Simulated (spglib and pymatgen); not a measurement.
This cell was written in a non-standard basis with a shifted origin.

```xyz
35
Lattice="1.5729 2.0403 12.7172 10.4878 -2.0403 0.0000 8.9150 0.0000 -12.7172" Properties=species:S:1:pos:R:3 pbc="T T T"
Dy    13.5324    -1.1860    -6.3292
Dy     8.9816     0.8543    -4.3288
Dy     6.8984     0.8543     1.9014
Dy    11.4492    -1.1860    -0.0991
Ga     8.8520     0.8543     4.1803
Ga    11.2402     0.8543    -2.2546
Ga    16.0256     0.8543     0.3893
Ga     6.9575     0.8543    -1.5132
Ga     6.5443     0.8543    10.5033
Ga    13.4479     0.8543    -0.5416
Ga    13.1516     0.8543     4.1091
Ga     5.9780     0.8543     7.9001
Ga     3.6942     0.8543     1.5351
Ga    16.7366    -1.1860    -5.9630
Ga    15.7338    -1.1860    -8.5929
Ga     8.5557     0.8543     8.8310
Ga     9.1905    -1.1860    -2.1732
Ga     8.4196    -1.1860     0.4045
Ga    19.2448    -1.1860    -7.4165
Ga    11.6737    -1.1860     2.9887
Ga    10.0689     0.8543     1.6724
Ga     4.6969     0.8543     4.1650
Ga     3.0961     0.8543     7.8848
Ga    13.4733    -1.1860    -2.9147
Ga    11.9347     0.8543     6.6169
Ni     9.1435    -1.1860     2.8399
Ni    13.6230    -1.1860    -9.9803
Ni    15.8937    -1.1860    -3.5607
Ni     9.4038     0.8543     6.5050
Ni    11.2316    -1.1860    -3.6815
Ni     6.8077     0.8543     5.5525
Ni     9.1992     0.8543    -0.7464
Ni    15.0249    -1.1860    -0.8672
Ni     2.3723     0.8543     5.4495
Ni    12.5998     0.8543     1.7844
```

### Question
What is the symmetry of this crystal? Give space group, standard cell and sites.

### Answer
Monoclinic, point group 2/m, Pearson symbol mS70; the primitive cell holds 35 atoms. Sites, in one of the equivalent choices of origin:

Space group C2/m (No. 12); a = 20.9757 Å, b = 4.0807 Å, c = 15.5307 Å, α = 90.00°, β = 125.03°, γ = 90.00°

```
atom  site  symmetry       x       y       z
----  ----  --------  ------  ------  ------
Dy      4i         m  0.2294  0.0000  0.3236
Dy      4i         m  0.1205  0.0000  0.8337
Ga      4i         m  0.3987  0.0000  0.5028
Ga      4i         m  0.1140  0.5000  0.2047
Ga      4i         m  0.2519  0.5000  0.2059
Ga      4i         m  0.0066  0.0000  0.5909
Ga      4i         m  0.3729  0.0000  0.3056
Ga      4i         m  0.0644  0.0000  0.2948
Ga      4i         m  0.4600  0.0000  0.1315
Ga      4i         m  0.1181  0.0000  0.0551
Ga      2b       2/m  0.0000  0.5000  0.0000
Ga      4i         m  0.2025  0.5000  0.0032
Ga      4i         m  0.2001  0.0000  0.5016
Ni      4i         m  0.0243  0.0000  0.1059
Ni      4i         m  0.3471  0.0000  0.6107
Ni      4i         m  0.2506  0.0000  0.1154
Ni      4i         m  0.1322  0.0000  0.6026
Ni      4i         m  0.4973  0.0000  0.3144
```

Structure: Materials Project mp-1185142, relaxed with DFT. By spglib and pymatgen, symprec 0.01 Å.
